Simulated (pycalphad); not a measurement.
## Phase fractions of Cu-4.2Al-76.1Mg (at.%)

Source of the numbers: pycalphad with the COST 507 light-alloy database (1999); pressure 1 atm. The data set is of 1999 and partly superseded. Phase fractions are per mole of atoms. Diffusion is slow at the low end, where real alloys seldom reach equilibrium.

```json
[
 {"T (°C)": "617", "liquid": "1.000", "LAVES_C15": "-", "hcp": "-", "CUMG2": "-"},
 {"T (°C)": "537", "liquid": "0.905", "LAVES_C15": "0.095", "hcp": "-", "CUMG2": "-"},
 {"T (°C)": "457", "liquid": "-", "LAVES_C15": "(withheld)", "hcp": "(withheld)", "CUMG2": "(withheld)"},
 {"T (°C)": "377", "liquid": "-", "LAVES_C15": "(withheld)", "hcp": "(withheld)", "CUMG2": "(withheld)"},
 {"T (°C)": "297", "liquid": "-", "LAVES_C15": "0.205", "hcp": "0.487", "CUMG2": "0.308"},
 {"T (°C)": "217", "liquid": "-", "LAVES_C15": "0.200", "hcp": "0.483", "CUMG2": "0.318"},
 {"T (°C)": "137", "liquid": "-", "LAVES_C15": "0.195", "hcp": "0.478", "CUMG2": "0.327"}
]
```

Fill in the missing entries.


- 457, LAVES_C15: 0.215
- 457, hcp: 0.498
- 457, CUMG2: 0.287
- 377, LAVES_C15: 0.210
- 377, hcp: 0.492
- 377, CUMG2: 0.298

Database names, with the compositions (at.%) that they take in these runs: LAVES_C15: Cu 45-47 Mg 33 Al 19-22; CUMG2: Mg 67 Cu 33.
